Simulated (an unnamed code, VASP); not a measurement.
**SbP in two plane-wave programs**

One calculation is typed for both programs; each brings its own data sets and cutoff. How far apart do they land? The cell is invented: As first built, before any earlier steps moved the atoms: it takes the SbAs structure with some of its atoms replaced by other elements, volume scaled by an estimate. It may not be a known or stable phase. The cell comes out of the VASP series on this material, whose earlier steps may have relaxed, scaled or displaced it; both programs get it as it stands.

Main program and level: unnamed code; plane waves, with VASP 6.6.1 beside it; zone-centre phonons at BLYP with D3(BJ).

## 1. Set-up

The structure is trigonal, space group R-3m (No. 166). The conventional cell has a = 3.963 Å, b = 3.963 Å, c = 9.685 Å, α = 90.00°, β = 90.00°, γ = 120.00°. Nearest to Sb lie 6 P at 2.80 Å. P has 6 Sb at 2.80 Å nearest. As first built, before any earlier steps moved the atoms: sites of the SbAs structure (space group 166) filled with other elements, volume scaled by an estimate. Farther neighbours are not listed.

Coordinates:

```cif
data_structure
_symmetry_space_group_name_H-M 'R-3m:H'
_symmetry_Int_Tables_number 166
_cell_length_a 3.9631
_cell_length_b 3.9631
_cell_length_c 9.6854
_cell_angle_alpha 90.000
_cell_angle_beta 90.000
_cell_angle_gamma 120.000
_cell_volume 131.74
loop_
_atom_site_label
_atom_site_type_symbol
_atom_site_symmetry_multiplicity
_atom_site_Wyckoff_symbol
_atom_site_fract_x
_atom_site_fract_y
_atom_site_fract_z
_atom_site_occupancy
Sb1 Sb 3 b 0.33333 0.66667 0.16667 1
P1 P 3 a 0.00000 0.00000 0.00000 1
```

## 2. VASP: zone-centre phonons, BLYP with D3(BJ)

Second derivatives magnify differences that forces hide, and they need a tight electronic threshold.

Lines of VASP's logs that name or quote its potential files are left out.

Contents of INCAR:

```
SYSTEM = SbP
PREC = Accurate
ENCUT = 400
EDIFF = 1E-08
NELM = 100
ISMEAR = 0
SIGMA = 0.05
LREAL = .FALSE.
ALGO = Normal
GGA = B5
ALDAX = 1
AGGAX = 1
AGGAC = 1
ALDAC = 0
IVDW = 12
VDW_S6 = 1
VDW_S8 = 2.6996
VDW_A1 = 0.4298
VDW_A2 = 4.2359
LORBIT = 11
LWAVE = .FALSE.
LCHARG = .FALSE.
IBRION = 6
NFREE = 2
POTIM = 0.015
ISIF = 2
NSW = 1
```

Contents of POSCAR:

```
SbP
1.0
    1.9815524915      1.1440496846      3.2284667038
   -1.9815524915      1.1440496846      3.2284667038
    0.0000000000     -2.2880993691      3.2284667038
Sb P
1 1
Direct
    0.5000000000      0.5000000000      0.5000000000
    0.0000000000      0.0000000000      0.0000000000
```

Contents of KPOINTS:

```
Automatic mesh
0
Gamma
6 6 6
0 0 0
```

PAW data sets: Sb and P (PBE family, release 64).

The run is started by

```console
mpirun -np 1 vasp_std
```

Numbers of over 12 decimals in the logs are rounded to 6 here.

What it wrote:

```text
[banner, memory and clock lines left out]
running    1 mpi-ranks, on    1 nodes
 distrk:  each k-point on    1 cores,    1 groups
 distr:  one band on    1 cores,    1 groups

 POSCAR found type information on POSCAR SbP
 POSCAR found :  2 types and       2 ions
|                                                                             |
|               ----> ADVICE to this user running VASP <----                  |
|                                                                             |
|     You enforced a specific xc type in the INCAR file but a different       |
|     [... a line on the potential file left out ...]
|     I HOPE YOU KNOW WHAT YOU ARE DOING!                                     |
|                                                                             |

 LDA part: xc-table for (Slater(with rela. corr.)+VWN5), standard interpolation
 POSCAR, INCAR and KPOINTS ok, starting setup
 FFT: planning ... GRIDC
 FFT: planning ... GRID_SOFT
 FFT: planning ... GRID
 WAVECAR not read
 entering main loop
       N       E                     dE             d eps       ncg     rms          rms(c)
DAV:   1     0.263899626414E+02    0.26390E+02   -0.34206E+03   576   0.715E+02
DAV:   2    -0.654820955452E+01   -0.32938E+02   -0.32593E+02   854   0.114E+02
DAV:   3    -0.779015234717E+01   -0.12419E+01   -0.12394E+01   745   0.248E+01
DAV:   4    -0.779860264769E+01   -0.84503E-02   -0.84449E-02   747   0.234E+00
DAV:   5    -0.779865300318E+01   -0.50355E-04   -0.50351E-04   711   0.160E-01    0.391E+00
DAV:   6    -0.753756792797E+01    0.26109E+00   -0.11739E+00   594   0.488E+00    0.237E+00
DAV:   7    -0.754680894855E+01   -0.92410E-02   -0.10685E-01   619   0.207E+00    0.113E+00
DAV:   8    -0.754902066745E+01   -0.22117E-02   -0.12364E-02   621   0.650E-01    0.355E-01
DAV:   9    -0.754926295799E+01   -0.24229E-03   -0.35585E-03   634   0.386E-01    0.786E-02
DAV:  10    -0.754926557707E+01   -0.26191E-05   -0.17354E-04   672   0.106E-01    0.354E-02
DAV:  11    -0.754928348083E+01   -0.17904E-04   -0.41511E-05   605   0.555E-02    0.965E-03
DAV:  12    -0.754928305087E+01    0.42995E-06   -0.30611E-06   806   0.108E-02    0.397E-03
DAV:  13    -0.754928328830E+01   -0.23743E-06   -0.23641E-07   622   0.359E-03    0.966E-04
DAV:  14    -0.754928329111E+01   -0.28104E-08   -0.28625E-08   488   0.121E-03
   1 F= -.96940439E+01 E0= -.96929214E+01  d E =-.224495E-02
[... from here on, the cycles between the ionic steps are left out ...]
   2 F= -.96946619E+01 E0= -.96935670E+01  d E =-.218988E-02
   3 F= -.96946619E+01 E0= -.96935670E+01  d E =-.218986E-02
   4 F= -.96946071E+01 E0= -.96934860E+01  d E =-.224218E-02
   5 F= -.96946071E+01 E0= -.96934860E+01  d E =-.224218E-02
   6 F= -.96946615E+01 E0= -.96935665E+01  d E =-.218982E-02
   7 F= -.96946615E+01 E0= -.96935665E+01  d E =-.218985E-02
   8 F= -.96946066E+01 E0= -.96934855E+01  d E =-.224218E-02
 Finite differences progress:
  Degree of freedom:   4/  4
  Displacement:        1/  2
  Total:               7/  8
 bond charge predicted
       N       E                     dE             d eps       ncg     rms          rms(c)
DAV:   1    -0.754819144291E+01    0.16509E-02   -0.56486E-01   603   0.431E+00    0.231E-01
DAV:   2    -0.754994018583E+01   -0.17487E-02   -0.18082E-02   724   0.109E+00    0.762E-02
DAV:   3    -0.754983609837E+01    0.10409E-03   -0.35812E-04   652   0.137E-01    0.372E-02
DAV:   4    -0.754984288847E+01   -0.67901E-05   -0.14880E-04   683   0.835E-02    0.142E-02
DAV:   5    -0.754984275613E+01    0.13234E-06   -0.40821E-05   648   0.423E-02    0.872E-03
DAV:   6    -0.754984227888E+01    0.47725E-06   -0.46118E-06   643   0.149E-02    0.416E-03
DAV:   7    -0.754984229259E+01   -0.13705E-07   -0.40019E-07   641   0.578E-03    0.886E-04
DAV:   8    -0.754984229653E+01   -0.39440E-08   -0.29023E-08   565   0.130E-03
   9 F= -.96946066E+01 E0= -.96934855E+01  d E =-.224217E-02
 Finite differences progress:
  Degree of freedom:   4/  4
  Displacement:        2/  2
  Total:               8/  8
```

Hardware: 1 MPI rank of Intel Xeon 6975P-C (Granite Rapids), shared host.

OUTCAR, selected parts (step 2):

```text
ion  position               nearest neighbor table
   1  0.500  0.500  0.500-   2 2.80   2 2.80   2 2.80   2 2.80   2 2.80   2 2.80
   2  0.000  0.000  0.000-   1 2.80   1 2.80   1 2.80   1 2.80   1 2.80   1 2.80

  LATTYP: Found a trigonal (rhomboedric) cell.
 ALAT       =     3.9570692709
 COS(alpha) =     0.4984735382

 Subroutine GETGRP returns: Found 12 space group operations
 (whereof 12 operations were pure point group operations)

The static configuration has the point symmetry D_3d.

 Found     32 irreducible k-points:

   k-points           NKPTS =     32   k-points in BZ     NKDIM =     32   number of bands    NBANDS=      9

   dimension x,y,z NGX =    28 NGY =   28 NGZ =   28
   dimension x,y,z NGXF=    56 NGYF=   56 NGZF=   56

   ENCUT  =  400.0 eV  29.40 Ry    5.42 a.u.   6.45  6.45  6.45*2*pi/ulx,y,z

   NELECT =      10.0000    total number of electrons

 k-points in reciprocal lattice and weights: Automatic mesh
   0.00000000  0.00000000  0.00000000       0.005
   0.16666667 -0.00000000  0.00000000       0.028
   0.33333333 -0.00000000  0.00000000       0.028
   0.50000000 -0.00000000  0.00000000       0.014
   0.16666667  0.16666667  0.00000000       0.028
   0.33333333  0.16666667  0.00000000       0.056
   0.50000000  0.16666667  0.00000000       0.056
  -0.33333333  0.16666667 -0.00000000       0.056
  -0.16666667  0.16666667  0.00000000       0.028
[...]
-0.33333333  0.50000000  0.33333333       0.028
   0.50000000  0.50000000  0.50000000       0.005

 Edisp (eV)   -2.14476

 average (electrostatic) potential at core
       1 -85.0142       2 -80.4617

 E-fermi :   8.9909

 k-point     1 :       0.0000    0.0000    0.0000
  band No.  band energies     occupation
      1      -5.3312      2.00000
      2       4.5931      2.00000
      3       6.5766      2.00000
      4       6.5766      2.00000
      5       6.6058      2.00000
      6      12.6110      0.00000
      7      12.6257      0.00000
      8      12.6257      0.00000
      9      13.8561      0.00000

 k-point     2 :       0.1667   -0.0000    0.0000
  band No.  band energies     occupation
      1      -4.9680      2.00000
      2       2.7886      2.00000
      3       6.6359      2.00000
      4       6.6594      2.00000
      5       7.6893      2.00000
      6      11.1349      0.00000
      7      11.1383      0.00000
      8      11.5778      0.00000
      9      14.1718      0.00000

 k-point     3 :       0.3333   -0.0000    0.0000
  band No.  band energies     occupation
      1      -3.8952      2.00000
      2       0.2104      2.00000
      3       6.9167      2.00000
      4       6.9344      2.00000
      5       8.4751      2.00000
      6       9.3011      0.00000
      7       9.3060      0.00000
      8      10.2512      0.00000
      9      15.6872      0.00000

 Edisp (eV)   -2.14476

  Total      -0.01104    -0.01104     0.01700     0.00000     0.00000     0.00000
  in kB      -0.40280    -0.40280     0.62035     0.00000     0.00000     0.00000
  external pressure =       -0.06 kB  Pullay stress =        0.00 kB

  energy-cutoff  :      400.00
  volume of cell :       43.91
      direct lattice vectors                 reciprocal lattice vectors
     1.981552492  1.144049685  3.228466704     0.252327406  0.145681319  0.103248187
    -1.981552492  1.144049685  3.228466704    -0.252327406  0.145681319  0.103248187
     0.000000000 -2.288099369  3.228466704     0.000000000 -0.291362637  0.103248187

 POSITION                                       TOTAL-FORCE (eV/Angst)
 -----------------------------------------------------------------------------------
      0.00000      0.00000      4.84270         0.000000      0.000000      0.078757
      0.00000      0.00000     -0.01500         0.000000     -0.000000     -0.078757
 -----------------------------------------------------------------------------------
    total drift:                               -0.000000      0.000000      0.000062

  FREE ENERGIE OF THE ION-ELECTRON SYSTEM (eV)
  ---------------------------------------------------
  free  energy   TOTEN  =        -9.6946066237 eV

  energy  without entropy=       -9.6923644568  energy(sigma->0) =       -9.69348554

 Eigenvectors and eigenvalues of the dynamical matrix
 ----------------------------------------------------

   1 f  =    0.000354 THz     0.002225 2PiTHz    0.011810 cm-1     0.001464 meV
             X         Y         Z           dx          dy          dz
      0.000000  0.000000  4.842700    -0.892402   -0.029088   -0.000000
      0.000000  0.000000  0.000000    -0.450064   -0.014670   -0.000000

   2 f  =    0.000354 THz     0.002225 2PiTHz    0.011810 cm-1     0.001464 meV
             X         Y         Z           dx          dy          dz
      0.000000  0.000000  4.842700     0.029088   -0.892402   -0.000000
      0.000000  0.000000  0.000000     0.014670   -0.450064   -0.000000

   3 f  =    0.000144 THz     0.000906 2PiTHz    0.004811 cm-1     0.000596 meV
             X         Y         Z           dx          dy          dz
      0.000000  0.000000  4.842700     0.000000    0.000000   -0.892846
      0.000000  0.000000  0.000000    -0.000000    0.000000   -0.450363

   4 f/i=    7.208884 THz    45.294751 2PiTHz  240.462473 cm-1    29.813534 meV
             X         Y         Z           dx          dy          dz
      0.000000  0.000000  4.842700    -0.000000    0.000000   -0.450363
      0.000000  0.000000  0.000000    -0.000000   -0.000000    0.892846

   5 f/i=    7.518308 THz    47.238921 2PiTHz  250.783752 cm-1    31.093208 meV
             X         Y         Z           dx          dy          dz
      0.000000  0.000000  4.842700     0.000000   -0.450303   -0.000000
      0.000000  0.000000  0.000000     0.000000    0.892876    0.000000

   6 f/i=    7.518309 THz    47.238928 2PiTHz  250.783792 cm-1    31.093213 meV
             X         Y         Z           dx          dy          dz
      0.000000  0.000000  4.842700    -0.450303    0.000000   -0.000000
      0.000000  0.000000  0.000000     0.892876    0.000000   -0.000000

 ELASTIC MODULI CONTR FROM IONIC RELAXATION (kBar)
 Direction    XX          YY          ZZ          XY          YZ          ZX
 --------------------------------------------------------------------------------
 XX           0.0000      0.0000      0.0000      0.0000      0.0000      0.0000
 YY           0.0000      0.0000      0.0000      0.0000      0.0000      0.0000
 ZZ           0.0000      0.0000      0.0000      0.0000      0.0000      0.0000
 XY           0.0000      0.0000      0.0000      0.0000      0.0000      0.0000
 YZ           0.0000      0.0000      0.0000      0.0000      0.0000      0.0000
 ZX           0.0000      0.0000      0.0000      0.0000      0.0000      0.0000
 --------------------------------------------------------------------------------

 total charge
# of ion       s       p       d       tot
------------------------------------------
    1        1.263   1.051   0.061   2.375
    2        1.105   1.366   0.000   2.471
--------------------------------------------------
tot          2.367   2.418   0.061   4.847

[... 3 further parts left out ...]
```

CONTCAR:

```
SbP
   1.00000000000000
     1.9815524915000000    1.1440496845999999    3.2284667038000001
    -1.9815524915000000    1.1440496845999999    3.2284667038000001
     0.0000000000000000   -2.2880993690999998    3.2284667038000001
  Sb              P
     1     1
Direct
     0.5000000000000000    0.5000000000000000    0.5000000000000000
    -0.0015487228020788   -0.0015487228020788   -0.0015487228021465
```

(Part 1 of 2 ends here.)

[Lines on the potential files, build, host, timing and source positions are cut from VASP's logs without a mark.]

[Logs are printed without paths, hosts, clocks, repeated set-up lines and the standing remarks that a program may print on its own settings, such as how far it seeks lower states.]

[Hosts, paths, dates, database ids (printed as entryN), source tags and the programs' standing remarks are cut or masked in the printed files.]
